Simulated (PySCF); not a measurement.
Vertical excitations of a molecule C4H5ClSi from TDDFT-PBE/def2-SVPD run with PySCF, as energy in eV (oscillator strength): 4.66 (0.000), 4.74 (0.000), 4.90 (0.221), 5.21 (0.036), 5.37 (0.000), 5.93 (0.002), 6.09 (0.319), 6.31 (0.077), 6.31 (0.202), 6.54 (0.088). Lowest triplet (TDA): 3.21 eV. Coordinates come from a B3LYP-D3(BJ)/def2-SVP optimisation. The values are those of a single conformer.

Question: Pick the molecule that these values belong to.
A. C#C[Si@H](Cl)C=C
B. C=CC#C[SiH2]Cl
C. ClC1=C[SiH2]C=C1
D. C#C[SiH2]/C=C/Cl

Answer: B, C=CC#C[SiH2]Cl
